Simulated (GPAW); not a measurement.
# Fe2 V2 Fe2 001: which magnetic order is lowest, part 2 of 2

Aim: find out whether Fe2 V2 Fe2 001 carries moments, and which collinear order costs least.

GPAW 26.7.0; PBE; plane waves with GPAW's PAW setups, scalar-relativistic.

So far. Step 2 (Order 1, typed as ferro ++++): After 51 cycles the largest moment stands at 2.94 μB.

### 3. Start 2: antiferro ++--

Reversing part of the moments tests the sign of the couplings between them.

The input, order2.py:

```python
import json
import numpy as np
from ase import Atoms
from ase.parallel import paropen, parprint
from gpaw import GPAW

atoms = Atoms(['Fe', 'Fe', 'V', 'V', 'Fe', 'Fe'],
    cell=[[3.024, 0.0, 0.0],
         [0.0, 3.024, 0.0],
         [0.0, 0.0, 18.8959]],
    scaled_positions=[[0.0, 0.0, 0.317529],
         [0.5, 0.5, 0.385818],
         [0.0, 0.0, 0.459981],
         [0.5, 0.5, 0.540019],
         [0.0, 0.0, 0.614182],
         [0.5, 0.5, 0.682471]],
    pbc=True,
    magmoms=[2.6, 2.6, 0.0, 0.0, -2.6, -2.6])
atoms.calc = GPAW(mode={'name': 'pw', 'ecut': 450},
    xc='PBE',
    kpts={'size': (20, 20, 1), 'gamma': True},
    occupations={'name': 'fermi-dirac', 'width': 0.05},
    convergence={'density': 1e-05, 'energy': 1e-05},
    maxiter=250,
    mixer={'name': 'pulay', 'beta': 0.03, 'nmaxold': 8, 'weight': 100},
    symmetry={'tolerance': 1e-4},
    txt='order2.txt')
e = atoms.get_potential_energy(force_consistent=True)
res = {'free_energy': e, 'energy_sigma0': atoms.get_potential_energy(), 'fermi_energy': atoms.calc.get_fermi_level()}
res['moments'] = atoms.get_magnetic_moments().tolist()
res['total'] = atoms.get_magnetic_moment()
parprint('site moments (muB):', np.round(res['moments'], 3))
parprint(f"total moment: {res['total']:.3f} muB")
parprint(f'free energy: {e:.6f} eV')
atoms.calc.write('order2.gpw')
with paropen('results.json', 'w') as f:
    json.dump(res, f)
```

Run with:

```sh
$ OMP_NUM_THREADS=1 mpirun -n 4 gpaw python order2.py > order2.log
```

Numbers of over 12 decimals in the logs are rounded to 6 here.

The program printed:

```text
site moments (muB): [ 2.933  2.01  -0.531  0.531 -2.01  -2.933]
total moment: -0.000 muB
free energy: -50.452822 eV

--- order2.txt ---
Input parameters:
  mode=PW(ecut=450),
  convergence={'density': 1e-05, 'energy': 1e-05},
  kpts=MonkhorstPack(size=(20, 20, 1), gamma=True),
  maxiter=250,
  mixer=Pulay(name='pulay', nmaxold=8, beta=0.03, weight=100, sigma=0.015, g_ss=None),
  occupations=Occupations(name='fermi-dirac', width=0.05),
  symmetry=Symmetry(tolerance=0.0001),
  xc=XC(name='PBE')

Diagonalizing LCAO Hamiltonian
Converting LCAO to pw mode
   .------.
  /|      |
 * |      |
 | |      |
 | |      |
 | |      |
 | |      |
 | |      |
 | | Fe   |
 | |      |
 | |      |
 Fe|      |
 | | V    |
 | |      |
 V |      |
 | | Fe   |
 | |      |
 | |      |
 Fe|      |
 | |      |
 | |      |
 | |      |
 | |      |
 | .------.
 |/      /
 *------*

Atoms  # Å, Bohr magnetons
|   | symbol |        x |        y |         z |    initial magnetic moments |
|---|--------|----------|----------|-----------|-----------------------------|
| 0 |     Fe | 0.000000 | 0.000000 |  5.999996 | ( 0.0000,  0.0000,  2.6000) |
| 1 |     Fe | 1.512000 | 1.512000 |  7.290378 | ( 0.0000,  0.0000,  2.6000) |
| 2 |      V | 0.000000 | 0.000000 |  8.691755 | ( 0.0000,  0.0000,  0.0000) |
| 3 |      V | 1.512000 | 1.512000 | 10.204145 | ( 0.0000,  0.0000,  0.0000) |
| 4 |     Fe | 0.000000 | 0.000000 | 11.605522 | ( 0.0000,  0.0000, -2.6000) |
| 5 |     Fe | 1.512000 | 1.512000 | 12.895904 | ( 0.0000,  0.0000, -2.6000) |

Unit cell  # Å
| periodic |        x |        y |         z |   lengths |    angles |
|----------|----------|----------|-----------|-----------|-----------|
|      yes | 3.024000 | 0.000000 |  0.000000 |  3.024000 | 90.000000 |
|      yes | 0.000000 | 3.024000 |  0.000000 |  3.024000 | 90.000000 |
|      yes | 0.000000 | 0.000000 | 18.895900 | 18.895900 | 90.000000 |

Number of symmetries: 8

BZ-sampling:
  Number of BZ points: 400
  Number of IBZ points: 66

  Monkhorst-Pack size: [20, 20, 1]
  Monkhorst-Pack shift: [0.025, 0.025, 0.0]

Plane wave coefficients: 3793
Cutoff: 450.000000 eV

Spin-components: 2 (collinear spins)
Bands:           39
Projectors:      36
Spin-degeneracy: 1
Datatype:        complex128

Parallelization:
  kpt:    4
  domain: 1
  band:   1

Density:
  Valence electrons: 58.0
  Components: 2
  Grid points: [15 15 96]
  Charge: 0.0  # |e|

Potential:
  Grid points: [15 15 96]

[... setups left out ...]
Reference energy: -190118.809524  # eV

eigensolver:
  PPCG
  Converge bands: occupied
  niter=2

density mixing:
  Pulay-Mixer
  Linear mixing parameters: 0.03
  Old densities: 8
  Fourier metric: weight=100, sigma=0.015

occupation numbers:
  Fermi-Dirac:
    width: 0.0500  # eV

poisson solver:
  ecut: 3600.000000  # eV

xc functional:
  name: PBE with 2 nearest neighbor stencil

convergence criteria:
- Maximum integral of absolute [dens]ity change: 1e-05 electrons / valence electron
- Maximum [total energy] change in last 3 cyles: 1e-05 eV / valence electron
- Maximum integral of absolute [eigenst]ate change: 4e-08 eV^2 / valence electron
maximum number of iterations: 250

SCF iterations
|iter     |      energy | eigst |  dens |  magmom |
|---------|-------------|-------|-------|---------|
|iter:   1|       0s |  -53.621031 | +0.55 |       |  +0.0000|
|iter:   2|       8s |  -52.012562 | -0.71 | -0.79 |  +0.0000|
|iter:   3|      15s |  -51.628933 | -1.61 | -0.93 |  -0.0000|
|iter:   4|      22s |  -50.552794 | -1.01 | -0.96 |  +0.0003|
|iter:   5|      30s |  -50.046142 | -0.75 | -1.07 |  -0.0034|
|iter:   6|      37s |  -50.034240 | -1.86 | -1.21 |  -0.0002|
|iter:   7|      44s |  -50.039473 | -2.78 | -1.26 |  -0.0001|
|iter:   8|      52s |  -50.153702 | -1.61 | -1.24 |  +0.0001|
|iter:   9|      59s |  -50.142299 | -2.26 | -1.41 |  -0.0000|
|iter:  10|      66s |  -50.128975 | -3.38 | -1.40 |  -0.0001|
[... 51 iterations left out ...]
|iter:  62|     460s |  -50.423326c| -7.30 | -4.13 |  -0.0000|
|iter:  63|     467s |  -50.423327c| -7.50c| -4.29 |  -0.0000|
|iter:  64|     474s |  -50.423329c| -6.87 | -4.41 |  +0.0000|
|iter:  65|     481s |  -50.423329c| -7.74c| -4.50 |  +0.0000|
|iter:  66|     484s |  -50.423329c| -7.73c| -4.55 |  +0.0000|
|iter:  67|     487s |  -50.423329c| -7.53c| -4.55 |  -0.0000|
|iter:  68|     490s |  -50.423329c| -7.77c| -4.67 |  -0.0000|
|iter:  69|     493s |  -50.423329c| -7.73c| -4.83 |  -0.0000|
|iter:  70|     500s |  -50.423329c| -7.50c| -4.89 |  -0.0000|
|iter:  71|     503s |  -50.423329c| -8.17c| -5.22c|  -0.0000|

Converged in 71 steps
Energy contributions relative to reference atoms: (reference = -190118.809524)

Energy contributions:
  Kinetic:          17.709145
  Coulomb:         -16.926522
  Zero:              0.786828
  External:          0.000000
  Xc:              -51.963288
  Entropy:          -0.058985
  Spinorbit:         0.000000
  ----------------------------
  Free energy:     -50.452822
  Extrapolated:    -50.423329

dipole moment: (-22.099063, -22.099063, -0.000371)  # |e|*Ang

Total magnetic moment: (0.000000, 0.000000, -0.000000)

Local magnetic moments
|        x |        y |         z |
|----------|----------|-----------|
| 0.000000 | 0.000000 |  2.933240 |  # Fe   0
| 0.000000 | 0.000000 |  2.010287 |  # Fe   1
| 0.000000 | 0.000000 | -0.530540 |  # V    2
| 0.000000 | 0.000000 |  0.530540 |  # V    3
| 0.000000 | 0.000000 | -2.010285 |  # Fe   4
| 0.000000 | 0.000000 | -2.933237 |  # Fe   5

Fermi level: 2.253
Eigenvalues  # (at kpt = [-0.000, -0.000, 0.000])
| band index |      eig [eV] | occ [0-1] |      eig [eV] | occ [0-1] |
|------------|---------------|-----------|---------------|-----------|
|          0 |       -62.152 |     1.000 |       -62.152 |     1.000 |
|        ... |               |           |               |           |
|         22 |         0.727 |     1.000 |         0.727 |     1.000 |
|         23 |         1.073 |     1.000 |         1.073 |     1.000 |
|         24 |         1.255 |     1.000 |         1.255 |     1.000 |
|         25 |         1.742 |     1.000 |         1.742 |     1.000 |
|         26 |         1.920 |     0.999 |         1.920 |     0.999 |
|         27 |         1.920 |     0.999 |         1.920 |     0.999 |
|         28 |         2.211 |     0.698 |         2.211 |     0.698 |
|         29 |         2.211 |     0.698 |         2.211 |     0.698 |
|         30 |         2.429 |     0.029 |         2.429 |     0.029 |
|         31 |         2.628 |     0.001 |         2.628 |     0.001 |
|         32 |         2.883 |     0.000 |         2.883 |     0.000 |
|         33 |         3.026 |     0.000 |         3.026 |     0.000 |
|         34 |         3.100 |     0.000 |         3.100 |     0.000 |
|         35 |         3.100 |     0.000 |         3.100 |     0.000 |
|         36 |         3.657 |     0.000 |         3.657 |     0.000 |
|         37 |         3.873 |     0.000 |         3.873 |     0.000 |
|         38 |         4.287 |     0.000 |         4.287 |     0.000 |

No gap
No difference between direct/indirect transitions
```

Elapsed: 8.6 min, on 4 MPI ranks of Arm Neoverse V1, shared host; peak memory 1.2 GiB; 34 min of CPU time.

Spin moment in the augmentation sphere by atom:

| atom | spin moment in the augmentation sphere (μB) |
| --- | --- |
| Fe1 | 2.93 |
| Fe2 | 2.01 |
| V3 | -0.53 |
| V4 | 0.53 |
| Fe5 | -2.01 |
| Fe6 | -2.93 |

Read from the output:

```
magnetization : 0 μB
final state   : antiferromagnetic
```

It lies 10.4 meV a seeded atom over the first start, and its largest moment is 2.93 μB against 2.94 μB.

### 4. Run 3 (no spin polarisation)

This run holds no moments, which gives a state to set the others against.

nospin.py is the script of step 3 with these lines changed:

```diff
@@ -16,4 +16,3 @@
          [0.5, 0.5, 0.682471]],
-    pbc=True,
-    magmoms=[2.6, 2.6, 0.0, 0.0, -2.6, -2.6])
+    pbc=True)
 atoms.calc = GPAW(mode={'name': 'pw', 'ecut': 450},
@@ -26,11 +25,7 @@
     symmetry={'tolerance': 1e-4},
-    txt='order2.txt')
+    txt='nospin.txt')
 e = atoms.get_potential_energy(force_consistent=True)
 res = {'free_energy': e, 'energy_sigma0': atoms.get_potential_energy(), 'fermi_energy': atoms.calc.get_fermi_level()}
-res['moments'] = atoms.get_magnetic_moments().tolist()
-res['total'] = atoms.get_magnetic_moment()
-parprint('site moments (muB):', np.round(res['moments'], 3))
-parprint(f"total moment: {res['total']:.3f} muB")
 parprint(f'free energy: {e:.6f} eV')
-atoms.calc.write('order2.gpw')
+atoms.calc.write('nospin.gpw')
 with paropen('results.json', 'w') as f:
```

Run with:

```sh
$ OMP_NUM_THREADS=1 mpirun -n 4 gpaw python nospin.py > nospin.log
```

The program printed:

```text
free energy: -47.943763 eV

--- nospin.txt ---
Input parameters:
  mode=PW(ecut=450),
  convergence={'density': 1e-05, 'energy': 1e-05},
  kpts=MonkhorstPack(size=(20, 20, 1), gamma=True),
  maxiter=250,
  mixer=Pulay(name='pulay', nmaxold=8, beta=0.03, weight=100, sigma=0.015, g_ss=None),
  occupations=Occupations(name='fermi-dirac', width=0.05),
  symmetry=Symmetry(tolerance=0.0001),
  xc=XC(name='PBE')

[...]
|          0 |       -62.525 |     2.000 |
|        ... |               |           |
|         23 |         0.926 |     2.000 |
|         24 |         1.298 |     2.000 |
|         25 |         1.298 |     2.000 |
|         26 |         1.396 |     1.998 |
[...]
|         35 |         2.814 |     0.000 |
|         36 |         2.902 |     0.000 |
|         37 |         2.976 |     0.000 |
|         38 |         2.986 |     0.000 |

No gap
No difference between direct/indirect transitions

[key lines of the parts left out:]
Free energy:     -47.943763
Converged in 39 steps
dipole moment: (-22.123444, -22.123444, -0.000372)  # |e|*Ang
Fermi level: 1.740
```

Elapsed: 2.2 min, on 4 MPI ranks; peak memory 0.94 GiB.

Numbers from this step:

* final state: non-magnetic (no spin polarisation)

It lies 638 meV a seeded atom over the first start.

### 5. The states side by side

These are free energies at a smearing of 0.05 eV, so its entropy term is in the differences. They are divided by the number of seeded atoms, so that cells of unlike size compare.

Orders:

| start | final state | typed order kept | energy over the lowest (meV a seeded atom) | largest site moment (μB) | net moment (μB a primitive cell) | mesh matched | CPU time (s) |
| --- | --- | --- | --- | --- | --- | --- | --- |
| ferro ++++ | ferrimagnetic | yes | 0 | 2.935 | 9.057 | yes | 1508 |
| antiferro ++-- | antiferromagnetic | yes | 10.41 | 2.933 | 0 | yes | 2068 |
| no spin polarisation | non-magnetic | - | 637.7 | 0 | 0 | yes | 530.8 |

### 6. Results

- lowest state found: ferrimagnetic (typed ferro ++++)
- largest site moment: 2.94 μB
- next state: antiferromagnetic, 10.4 meV a seeded atom higher
- energy gained by spin polarisation: 638 meV a seeded atom

In words: The lowest state found is ferrimagnetic, reached from the start ferro ++++, with moments up to 2.94 μB. The next state costs 10 meV a seeded atom. Only 3 starts are shown; other collinear patterns, canted and longer-period orders are not.

[Logs and program files are shortened in this print: banners, set-up blocks, solver, clock and traceback lines can be left out without a mark of their own.]

[Logs are printed without paths, hosts, clocks, repeated set-up lines and the standing remarks that a program may print on its own settings, such as how far it seeks lower states.]

[Hosts, paths, dates, database ids (printed as entryN), source tags and the programs' standing remarks are cut or masked in the printed files.]

[Where a cell is said to come from a database of computed structures, the database is the Materials Project.]
